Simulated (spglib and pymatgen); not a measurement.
Space group P6₃mc (No. 186); a = b = 4.1964 Å, c = 6.8703 Å, α = β = 90.00°, γ = 120.00°

```json
[
 {"atom": "Hg", "site": "2b", "symmetry": "3m.", "x": "0.3333", "y": "0.6667", "z": "0.0001"},
 {"atom": "S", "site": "2b", "symmetry": "3m.", "x": "0.3333", "y": "0.6667", "z": "0.3749"}
]
```

Which lines does a powder of this crystal give with Cu Kα radiation (λ = 1.54184 Å)?

Simulated powder pattern, Cu Kα, λ = 1.54184 Å (kinematic, ideal powder, no thermal factors, no anomalous dispersion; the 30 strongest lines at most, above 1 %, up to 2θ = 90°):

| 2θ (°) | d (Å) | I/Imax (%) | hkl |
|---|---|---|---|
| 24.49 | 3.634 | 40 | (1 0 -1 0) |
| 25.94 | 3.435 | 34 | (0002) |
| 27.77 | 3.212 | 100 | (1 0 -1 1) |
| 35.98 | 2.496 | 22 | (1 0 -1 2) |
| 43.11 | 2.098 | 36 | (1 1 -2 0) |
| 46.89 | 1.937 | 39 | (1 0 -1 3) |
| 50.21 | 1.817 | 5.7 | (2 0 -2 0) |
| 51.00 | 1.791 | 34 | (1 1 -2 2) |
| 52.06 | 1.757 | 19 | (2 0 -2 1) |
| 53.34 | 1.718 | 3.5 | (0004) |
| 57.37 | 1.606 | 5.9 | (2 0 -2 2) |
| 59.53 | 1.553 | 3.8 | (1 0 -1 4) |
| 65.58 | 1.423 | 15 | (2 0 -2 3) |
| 68.28 | 1.374 | 4.6 | (2 1 -3 0) |
| 69.83 | 1.347 | 16 | (2 1 -3 1) |
| 70.91 | 1.329 | 9.1 | (1 1 -2 4) |
| 73.71 | 1.285 | 10 | (1 0 -1 5) |
| 74.38 | 1.275 | 5.6 | (2 1 -3 2) |
| 76.29 | 1.248 | 1.9 | (2 0 -2 4) |
| 79.05 | 1.211 | 6.2 | (3 0 -3 0) |
| 81.76 | 1.178 | 16 | (2 1 -3 3) |
| 84.64 | 1.145 | 1.4 | (0006) |
| 84.88 | 1.142 | 8.2 | (3 0 -3 2) |
| 89.40 | 1.096 | 6.8 | (2 0 -2 5) |
| 89.80 | 1.092 | 1.9 | (1 0 -1 6) |

Coordinates from mp-973676 of the Materials Project (computed, not measured). (spglib and pymatgen; tolerance 0.01 Å.)
